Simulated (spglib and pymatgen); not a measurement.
## Ca(BC3)2 in Fmm2

Space group Fmm2 (No. 42); a = 5.167 Å, b = 8.924 Å, c = 9.048 Å, α = β = γ = 90.00°

```json
[
 {"atom": "Ca", "site": "4a", "symmetry": "mm2", "x": "0.0000", "y": "0.0000", "z": "0.9991"},
 {"atom": "B", "site": "8c", "symmetry": "m..", "x": "0.0000", "y": "0.2569", "z": "0.1663"},
 {"atom": "C", "site": "8b", "symmetry": "..2", "x": "0.2500", "y": "0.2500", "z": "0.4180"},
 {"atom": "C", "site": "8b", "symmetry": "..2", "x": "0.2500", "y": "0.2500", "z": "0.0788"},
 {"atom": "C", "site": "8c", "symmetry": "m..", "x": "0.0000", "y": "0.2513", "z": "0.3373"}
]
```

How many optical modes are there at Γ, of which symmetry, and which show in IR and Raman spectra?

Point group mm2, 9 atoms in the primitive cell, 27 modes. Γ = 7A1 + 4A2 + 7B1 + 9B2. Acoustic: A1 + B1 + B2. IR active: 6A1 + 6B1 + 8B2. Raman active: 6A1 + 4A2 + 6B1 + 8B2. Silent: none. (Labels as in phonopy's character tables, standard setting.)

The structure is the DFT-relaxed one (GGA, GGA+U or r2SCAN) of Materials Project entry mp-1227328. Worked out with spglib and pymatgen to 0.01 Å.
